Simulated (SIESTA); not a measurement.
SIESTA 5.4.2, DFT, PBE, numerical atomic orbitals DZP, PseudoDojo PBE standard norm-conserving (rewritten from UPF to PSML): V2O5, atoms displaced (from the phase in space group 59, mp-754670) (O10V4), 14 atoms, spin-polarised from a ferromagnetic start (2 μB on V), ending non-magnetic. Basis and mesh were picked for this test and aren't claimed converged.

| Item | Result |
|---|---|
| cell | 3.63, 11.42, 6.32 Å; 90, 90, 90° |
| distance to the nearest atom | 1.55 to 1.92 Å |
| task | scf |
| k mesh | 6×2×4 |
| PAO.BasisSize | DZP |
| PAO.EnergyShift | 0.01 Ry |
| MeshCutoff | 300 Ry |
| ElectronicTemperature | 300 K |
| MaxSCFIterations | 200 |
| SCF.DM.Tolerance | 0.0001 |
| Spin | polarized |
| Diag.ParallelOverK | true |
| SolutionMethod | diagon (default) |
| Diag.Algorithm | Divide-and-Conquer (default) |
| SCF.H.Tolerance | 0.001 eV (default) |
| SCF.Mixer.Variant | stable (default) |
| k-points (for each spin) | 31 |
| basis orbitals | 206 |
| electrons | 112 |
| real-space mesh | 40×120×72 |

Settings of this run: SCF.Mixer.Method = Pulay, SCF.Mixer.Weight = 0.25, SCF.Mixer.History = 2, SCF.Mix.Spin = all, SCF.Mix = Hamiltonian, SCF.Mix.First = true; 2 ranks.

```
iteration   FreeEng (eV)     dDmax  dHmax (eV)
---------  -------------  --------  ----------
1          -12445.592114  0.922133   28.161680
2          -12467.891119  0.446211   22.085114
3          -12526.676686  0.366061   10.417133
4          -12534.025323  0.066379    3.141987
5          -12534.690578  0.039939    1.714344
6          -12534.749676  0.027190    1.422019
7          -12534.848615  0.019550    0.785886
8          -12534.875755  0.009611    0.662141
9          -12534.902200  0.009013    0.430712
10         -12534.915987  0.006520    0.402474
11         -12534.926240  0.004218    0.230346
12         -12534.935474  0.004093    0.210785
13         -12534.941998  0.002708    0.159384
14         -12534.947958  0.002369    0.137230
…                      …         …           …
31         -12534.972383  0.000389    0.016141
32         -12534.972534  0.000354    0.015439
33         -12534.972639  0.000293    0.013446
34         -12534.972732  0.000260    0.011553
35         -12534.972819  0.000268    0.011108
36         -12534.972880  0.000225    0.010186
37         -12534.972928  0.000191    0.009018
38         -12534.972972  0.000180    0.008061
…                      …         …           …
54         -12534.973156  0.000038    0.001838
55         -12534.973157  0.000031    0.001647
56         -12534.973158  0.000031    0.001495
57         -12534.973159  0.000031    0.001379
58         -12534.973160  0.000024    0.001259
59         -12534.973161  0.000022    0.001125
60         -12534.973161  0.000022    0.001031
61         -12534.973162  0.000020    0.000950
```

It converged after 61 SCF iterations.

Q: The cycle is slow. Which setting should be changed?

A: One answer among several that fit: SCF.Mixer.History = 20 (22 SCF iterations) or SCF.Mixer.History = 6 (24 SCF iterations), all else kept. The other changes of this size gave: SCF.Mixer.History = 3 (55). The first change moves the result by: energy under 0.001 meV/atom, forces (largest component) 0.077 meV/Å, pressure equal as printed, site moments 0.0013 μB. Counts are of single runs.
